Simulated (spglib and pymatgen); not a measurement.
# LaZnGa in P6₃/mmc

Space group P6₃/mmc (No. 194); a = b = 4.4921 Å, c = 8.0471 Å, α = β = 90.00°, γ = 120.00°

```tsv
atom	site	symmetry	x	y	z
La	2a	-3m.	0.0000	0.0000	0.0000
Zn	2d	-6m2	0.6667	0.3333	0.2500
Ga	2c	-6m2	0.3333	0.6667	0.2500
```

How many optical modes are there at Γ, of which symmetry, and which show in IR and Raman spectra?

Point group 6/mmm, 6 atoms in the primitive cell, 18 modes. Γ = 2B1g + 2E2g + 3A2u + B2u + 3E1u + E2u. Acoustic: A2u + E1u. IR active: 2A2u + 2E1u. Raman active: 2E2g. Silent: 2B1g + B2u + E2u. (Labels as in phonopy's character tables, standard setting.)

Which tensor components does the point group allow?


```
Quantity                                                                               Result
------------------------  -------------------------------------------------------------------
Point group                                                                             6/mmm
Centre of inversion                                                                       yes
Chiral (Sohncke) group                                                                     no
Spontaneous polarisation                                                            forbidden
Dielectric tensor                                       2 independent; non-zero ε11, ε22, ε33
Piezoelectric tensor                                                                 all zero
Elastic tensor            5 independent; non-zero C11, C12, C13, C22, C23, C33, C44, C55, C66
```

(Cartesian frame: a along x, b in the xy plane; Voigt indices.)

The structure is the DFT-relaxed one (GGA, GGA+U or r2SCAN) of Materials Project entry mp-1018757. By spglib and pymatgen, symprec 0.01 Å.
